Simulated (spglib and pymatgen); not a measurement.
SrCaAl$_{4}$ in F-43m

Space group F-43m (No. 216); a = b = c = 8.135 Å, α = β = γ = 90.00°

| atom | site | symmetry | x | y | z |
|---|---|---|---|---|---|
| Sr | 4b | -43m | 0.5000 | 0.5000 | 0.5000 |
| Ca | 4c | -43m | 0.2500 | 0.2500 | 0.2500 |
| Al | 16e | .3m | 0.8751 | 0.8751 | 0.8751 |

**Question.** How many optical modes are there at Γ, of which symmetry, and which show in IR and Raman spectra?

**Answer.** Point group -43m, 6 atoms in the primitive cell, 18 modes. Γ = A1 + E + T1 + 4T2. Acoustic: T2. IR active: 3T2. Raman active: A1 + E + 3T2. Silent: T1. (Labels as in phonopy's character tables, standard setting.)

Coordinates from mp-1218345 of the Materials Project (computed, not measured). Analysis: spglib and pymatgen, 0.01 Å.
